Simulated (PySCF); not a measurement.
Gas-phase reaction: 4 SiHCl₃ = SiH₄ + 3 SiCl₂ + 3 Cl₂

Computed with PySCF and rigid-rotor harmonic-oscillator thermochemistry at 1 bar. The comparison is the NASA 1993 polynomial table, which mixes measured and estimated data. † marks an energy on the PBE0/def2-TZVP geometry and frequencies; other levels use their own. All species are closed-shell singlets. The table's entry may be an old estimate for SiHCl₃, SiCl₂ (not checked at source).

PBE0/def2-TZVP gives ΔH°(298 K) = 1480.1 kJ.

Q: What does BLYP/def2-TZVP† give, and where does the table lie?

A: BLYP/def2-TZVP†: 1276.8 kJ. Table: 1513.4 kJ.
